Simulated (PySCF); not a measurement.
Gas-phase reaction: 4 AlH(CH3)2 → 4 AlH + C3H4 (cyclic) + 5 CH4

Method: PySCF energies plus ideal-gas RRHO corrections (1 bar). † marks an energy on the PBE0/def2-TZVP geometry and frequencies; other levels use their own. CCSD(T) freezes the core. 6-31G* has spherical d functions here. All species are closed-shell singlets. B3LYP is the form with VWN-RPA correlation. Methyl groups turn as free rotors in AlH(CH3)2. AlH(CH3)2: computed as isolated molecules; such fragments, hydroxides, amides, oligomers or adducts are transient or little studied in the gas. CCSD(T) isn't extrapolated to the basis-set limit; its ΔH°(298 K) is 799.5 kJ in def2-SVP and 872.6 kJ in def2-TZVPP. The harmonic model lacks anharmonicity and excited electronic states, which grow with temperature; levels with a mode under 35 cm⁻¹ are left out.

```
level                ΔE electronic, kJ  ΔH°(298 K), kJ  ΔS°(298 K), J/K  ΔG°(1200 K), kJ
-------------------  -----------------  --------------  ---------------  ---------------
B3LYP/6-31G*                       797             790              683               -4
CCSD(T)/def2-TZVPP†                878             873              680               85
HF/6-31G*                          751             746              689              -55
HF/def2-TZVP†                      781             775              680              -12
PBE/def2-SVP                       902             895              678              111
PBE0/def2-SVP†                     936             930              680              142
```
ΔH° is lowest at HF/6-31G* and highest at PBE0/def2-SVP†. No reference value is set beside these.
